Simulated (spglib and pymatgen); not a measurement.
Space group P-31c (No. 163); a = b = 6.5350 Å, c = 15.1689 Å, α = β = 90.00°, γ = 120.00°

```
atom  site  symmetry       x       y       z
----  ----  --------  ------  ------  ------
Sc      2a       3.2  0.0000  0.0000  0.2500
Ag      2d       3.2  0.6667  0.3333  0.2500
P       4f       3..  0.3333  0.6667  0.1757
Se     12i         1  0.0240  0.3286  0.1331
```

Task: Compute the powder pattern for neutron radiation (λ = 1.5401 Å).

Result: Simulated powder pattern, neutron, λ = 1.5401 Å (kinematic, ideal powder, no thermal factors, coherent scattering alone; the 30 strongest lines at most, above 1 %, up to 2θ = 90°):

```
2θ (°)  d (Å)  I/Imax (%)                       hkl
------  -----  ----------  ------------------------
11.65   7.584          42                    (0002)
23.43   3.792          13                    (0004)
29.74   3.001         100    (1 1 -2 2)+(2 -1 -1 2)
33.48   2.674         7.7                (1 0 -1 5)
36.25   2.475          50    (1 1 -2 4)+(2 -1 -1 4)
39.70   2.268         7.8                (2 0 -2 4)
45.30   2.000          38    (2 -1 -1 6)+(1 1 -2 6)
47.92   1.896         9.7                    (0008)
48.18   1.887          53                (3 0 -3 0)
49.75   1.831          16                (3 0 -3 2)
54.25   1.689          13                (3 0 -3 4)
56.01   1.640         6.1    (1 1 -2 8)+(2 -1 -1 8)
56.27   1.633         8.0    (3 -1 -2 6)+(2 1 -3 6)
57.65   1.597          28    (4 -2 -2 2)+(2 2 -4 2)
60.77   1.522         7.2    (2 1 -3 7)+(3 -1 -2 7)
61.76   1.500          18    (4 -2 -2 4)+(2 2 -4 4)
67.06   1.394         9.2    (4 -1 -3 5)+(3 1 -4 5)
68.07   1.376          15  (1 1 -2 10)+(2 -1 -1 10)
68.28   1.372          17    (2 2 -4 6)+(4 -2 -2 6)
70.31   1.337          28                (3 0 -3 8)
77.64   1.228         8.1    (5 -2 -3 4)+(3 2 -5 4)
78.36   1.219          32    (4 1 -5 2)+(5 -1 -4 2)
79.12   1.209         7.9    (3 1 -4 8)+(4 -1 -3 8)
81.30   1.182          14               (3 0 -3 10)
81.56   1.179          24  (1 1 -2 12)+(2 -1 -1 12)
81.95   1.174          24    (4 1 -5 4)+(5 -1 -4 4)
87.48   1.114         6.9    (5 -2 -3 7)+(3 2 -5 7)
87.69   1.112         9.8  (4 -2 -2 10)+(2 2 -4 10)
87.89   1.110          22    (5 -1 -4 6)+(4 1 -5 6)
89.98   1.089          18                (3 3 -6 0)
```

Coordinates from mp-13383 of the Materials Project (computed, not measured). Worked out with spglib and pymatgen to 0.01 Å.
